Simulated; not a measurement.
One thermal frame of composition TiAl, cell Ti24Al24, held well above this temperature first [in the run: it was liquid; mean temperature 2159 K (target 2160 K); density 3.11 g/cm³, volume +17 % from the start cell's; mean pressure -1.9 GPa against a target of 0], 2160 K, computed (plane waves, PAW) at several levels on the same positions and k-sampling (one point, (1/4, 1/4, 1/4)); no spin polarisation or spin-orbit coupling.

The frame comes from MD with PBE. The base level is PBE (cutoff 420 eV), whose static pressure on this k-sampling is -3.8 GPa. On the run's last frame a denser k-mesh moved the forces by 0.035 eV/Å rms, the static pressure by 0.02 GPa and the free energy by 1 meV/atom, which is about how far such values are converged. That check is the base level's. Differences between levels on one k-sampling err less than the absolute values. Cutoffs of the other levels: 500 eV for r2SCAN, the files' default (420 eV for most) otherwise. Volume per atom 19.96 Å³.

```csv
level,static pressure less the base's (GPa),rms force change from the base (eV/Å),cost
PBE,0,0,(base)
r2SCAN,[?],[?],very roughly 5 core-minutes
```

**Question.** Complete the blanks.

**Answer.** 
- r2SCAN, static pressure less the base's (GPa): -1.2
- r2SCAN, rms force change from the base (eV/Å): 0.05

The program is a code for electronic structure.
